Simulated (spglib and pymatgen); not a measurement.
## KCdF₃ in Pm-3m

Space group Pm-3m (No. 221); a = b = c = 4.382 Å, α = β = γ = 90.00°

```
atom  site  symmetry       x       y       z
----  ----  --------  ------  ------  ------
K       1a      m-3m  0.0000  0.0000  0.0000
Cd      1b      m-3m  0.5000  0.5000  0.5000
F       3c    4/mm.m  0.0000  0.5000  0.5000
```

List all atoms of the conventional cell.

5 atoms, in fractional coordinates:

```
atom       x       y       z
----  ------  ------  ------
K     0.0000  0.0000  0.0000
Cd    0.5000  0.5000  0.5000
F     0.0000  0.5000  0.5000
F     0.5000  0.0000  0.5000
F     0.5000  0.5000  0.0000
```

The structure is the DFT-relaxed one (GGA, GGA+U or r2SCAN) of Materials Project entry mp-10175. By spglib and pymatgen, symprec 0.01 Å.
